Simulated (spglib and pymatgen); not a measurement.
K₂PdBr₆: a form to analyse

A powder of K$_{2}$PdBr$_{6}$ is cubic.

Simulated powder pattern, Fe Kα, λ = 1.93735 Å (kinematic, ideal powder, no thermal factors, no anomalous dispersion; the 18 strongest lines at most, above 1 %, up to 2θ = 90°):

```csv
2θ (°),I/Imax (%)
18.73,47
21.66,49
30.81,1.1
36.30,15
37.98,93
44.14,100
48.34,2.7
49.68,22
58.43,12
64.19,65
67.51,9.3
68.60,11
76.04,1.8
77.08,35
81.19,23
84.25,6.8
85.27,5.8
```

Q: Assign Miller indices and find the cell.

A: With 1/d² = (h² + k² + l²)/a², the values of sin²θ stand in the ratios 3 : 4 : 8 : 11 : 12 : 16 : 19 : 20 : 27 : 32 : 35 : 36 : 43 : 44 : 48 : 51 : 52. Centring F, a = b = c = 10.313 Å, α = β = γ = 90.00°. Lines: 18.73° (111), 21.66° (200), 30.81° (220), 36.30° (311), 37.98° (222), 44.14° (400), 48.34° (331), 49.68° (420), 58.43° (511)+(333), 64.19° (440), 67.51° (531), 68.60° (442)+(600), 76.04° (533), 77.08° (622), 81.19° (444), 84.25° (551)+(711), 85.27° (640). The structure behind the pattern has space group Fm-3m (No. 225); the lines alone need not fix it.

The structure is the DFT-relaxed one (GGA, GGA+U or r2SCAN) of Materials Project entry mp-1205761. (spglib and pymatgen; tolerance 0.01 Å.)
